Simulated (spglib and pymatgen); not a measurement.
# MnAs in Pnma

Space group Pnma (No. 62); a = 5.5572 Å, b = 3.4227 Å, c = 6.0351 Å, α = β = γ = 90.00°

```
atom  site  symmetry       x       y       z
----  ----  --------  ------  ------  ------
Mn      4c       .m.  0.0033  0.2500  0.1898
As      4c       .m.  0.1965  0.2500  0.5812
```

In the conventional cell, repeated periodically, the As atom at (0.1965, 0.2500, 0.5812) of the first cell is removed; no atom relaxes.

Question: Give the symmetry of the changed crystal and its independent sites.

Answer: Monoclinic, point group m (order 2, from 8), Pearson symbol mP7. Sites in one of the equivalent settings:

Space group Pm (No. 6); a = 5.557 Å, b = 3.423 Å, c = 6.035 Å, α = β = γ = 90.00°

```tsv
atom	site	symmetry	x	y	z
Mn	1b	m	0.9967	0.5000	0.8102
Mn	1a	m	0.0033	0.0000	0.1898
Mn	1a	m	0.5033	0.0000	0.3102
Mn	1b	m	0.4967	0.5000	0.6898
As	1b	m	0.8035	0.5000	0.4188
As	1a	m	0.6965	0.0000	0.9188
As	1b	m	0.3035	0.5000	0.0812
```

Structure: Materials Project mp-22240, relaxed with DFT. Analysis: spglib and pymatgen, 0.01 Å.
